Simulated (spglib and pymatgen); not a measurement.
```cif
data_Al2Mg2Se5
_chemical_formula_sum 'Mg2 Al2 Se5'
_space_group_name_H-M_alt 'P-3m1'
_space_group_IT_number 164
_space_group_name_Hall '-P 3 2"'
_cell_length_a 3.88729
_cell_length_b 3.88729
_cell_length_c 16.33597
_cell_angle_alpha 90.000
_cell_angle_beta 90.000
_cell_angle_gamma 120.000
loop_
_atom_site_label
_atom_site_type_symbol
_atom_site_symmetry_multiplicity
_atom_site_Wyckoff_symbol
_atom_site_fract_x
_atom_site_fract_y
_atom_site_fract_z
_atom_site_occupancy
Mg1 Mg 2 d 0.66667 0.33333 0.40317 1
Al1 Al 2 d 0.33333 0.66667 0.17597 1
Se1 Se 2 d 0.66667 0.33333 0.11175 1
Se2 Se 2 d 0.33333 0.66667 0.31594 1
Se3 Se 1 b 0.00000 0.00000 0.50000 1
```

Question: Which lines does a powder of this crystal give with Cu Kα radiation (λ = 1.54184 Å)?

Answer: Simulated powder pattern, Cu Kα, λ = 1.54184 Å (kinematic, ideal powder, no thermal factors, no anomalous dispersion; the 30 strongest lines at most, above 1 %, up to 2θ = 90°):

| 2θ (°) | I/Imax (%) | hkl |
|---|---|---|
| 5.41 | 26 | (0001) |
| 21.76 | 15 | (0004) |
| 26.48 | 25 | (1 0 -1 0) |
| 27.04 | 34 | (1 0 -1 1)+(0 1 -1 1) |
| 27.30 | 33 | (0005) |
| 28.68 | 94 | (1 0 -1 2)+(0 1 -1 2) |
| 31.24 | 100 | (0 1 -1 3)+(1 0 -1 3) |
| 34.53 | 58 | (0 1 -1 4)+(1 0 -1 4) |
| 46.74 | 74 | (1 1 -2 0) |
| 47.40 | 80 | (1 0 -1 7)+(0 1 -1 7) |
| 52.11 | 8.1 | (1 1 -2 4) |
| 52.41 | 6.1 | (0 1 -1 8)+(1 0 -1 8) |
| 54.97 | 28 | (1 1 -2 5) |
| 55.76 | 14 | (0 2 -2 2)+(2 0 -2 2) |
| 56.32 | 6.3 | (0 0 0 10) |
| 57.29 | 17 | (2 0 -2 3)+(0 2 -2 3) |
| 57.70 | 12 | (0 1 -1 9)+(1 0 -1 9) |
| 58.33 | 5.5 | (1 1 -2 6) |
| 59.39 | 12 | (2 0 -2 4)+(0 2 -2 4) |
| 68.76 | 26 | (0 2 -2 7)+(2 0 -2 7) |
| 75.30 | 5.4 | (1 0 -1 12)+(0 1 -1 12) |
| 75.64 | 12 | (2 1 -3 2)+(1 2 -3 2) |
| 76.12 | 15 | (1 1 -2 10) |
| 76.95 | 14 | (1 2 -3 3)+(2 1 -3 3) |
| 77.31 | 5.2 | (2 0 -2 9)+(0 2 -2 9) |
| 78.78 | 10 | (1 2 -3 4)+(2 1 -3 4) |
| 81.58 | 5.1 | (1 1 -2 11) |
| 86.79 | 12 | (3 0 -3 0) |
| 87.27 | 27 | (2 1 -3 7)+(1 2 -3 7) |
| 88.73 | 9.1 | (0 1 -1 14)+(1 0 -1 14) |

Coordinates from mp-29624 of the Materials Project (computed, not measured). (spglib and pymatgen; tolerance 0.01 Å.)
